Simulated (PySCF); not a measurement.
Gas-phase reaction: ZnF2 + 2 ICl ⇌ ZnI2 + F2 + 2 Cl

Computed with PySCF and rigid-rotor harmonic-oscillator thermochemistry at 1 bar. † marks an energy on the PBE0/def2-TZVP geometry and frequencies. MP2 and CCSD(T) freeze the core. Open shells (unrestricted): Cl (multiplicity 2); the rest are closed-shell singlets. Spin-orbit splitting is ignored; it lowers the true energy and changes the entropy of Cl. I: scalar-relativistic def2 core potential, no spin-orbit coupling. Zn: all electrons, no relativistic terms. MP2 isn't extrapolated to the basis-set limit. CCSD(T) isn't extrapolated to the basis-set limit.

| level | ΔH°(298 K), kJ |
|---|---|
| CCSD(T)/def2-SVP† | 518 |
| M06-2X/def2-TZVP† | 611 |
| MP2/def2-SVP† | 546 |
| LDA/def2-TZVP† | ___ |
| ωB97M-V/def2-TZVP† | ___ |
| ωB97X-V/def2-TZVP† | ___ |

Question: What belongs in the gaps?

Answer: 
- LDA/def2-TZVP†, ΔH°(298 K), kJ: 707
- ωB97M-V/def2-TZVP†, ΔH°(298 K), kJ: 621
- ωB97X-V/def2-TZVP†, ΔH°(298 K), kJ: 616
